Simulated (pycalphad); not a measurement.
Phase fractions of W-50.8Al (at.%)

All values are pycalphad results on the COST 507 light-alloy database (1999) (1 atm), not direct measurements. No gas phase is included, though pure Al would boil below 3050 K. The data set is of 1999 and partly superseded. Phase fractions are per mole of atoms. Diffusion is slow at the low end, where real alloys seldom reach equilibrium.

| T (K) | LIQUID | BCC_A2 | AL2W | AL4W |
|---|---|---|---|---|
| 3050 | 0.904 | 0.096 | - | - |
| 2900 | 0.833 | 0.167 | - | - |
| 2750 | 0.782 | 0.218 | - | - |
| 2600 | 0.742 | 0.258 | - | - |
| 2450 | 0.710 | 0.290 | - | - |
| 2300 | 0.683 | 0.317 | - | - |
| 2150 | 0.658 | 0.342 | - | - |
| 2000 | 0.634 | 0.366 | - | - |
| 1850 | - | (withheld) | (withheld) | - |
| 1700 | - | 0.295 | 0.705 | - |
| 1550 | - | 0.453 | - | 0.547 |
| 1400 | - | 0.436 | - | 0.564 |
| 1250 | - | 0.422 | - | 0.578 |
| 1100 | - | 0.411 | - | 0.589 |
| 950 | - | 0.401 | - | 0.599 |
| 800 | - | (withheld) | - | (withheld) |
| 650 | - | 0.384 | - | 0.616 |
| 500 | - | 0.376 | - | 0.624 |

Problem. Fill in the missing entries.

Solution. 
- 1850, BCC_A2: 0.283
- 1850, AL2W: 0.717
- 800, BCC_A2: 0.392
- 800, AL4W: 0.608

Database names, with the compositions (at.%) that they take in these runs: AL2W: Al 67 W 33; AL4W: Al 80 W 20. BCC_A2 is bcc.
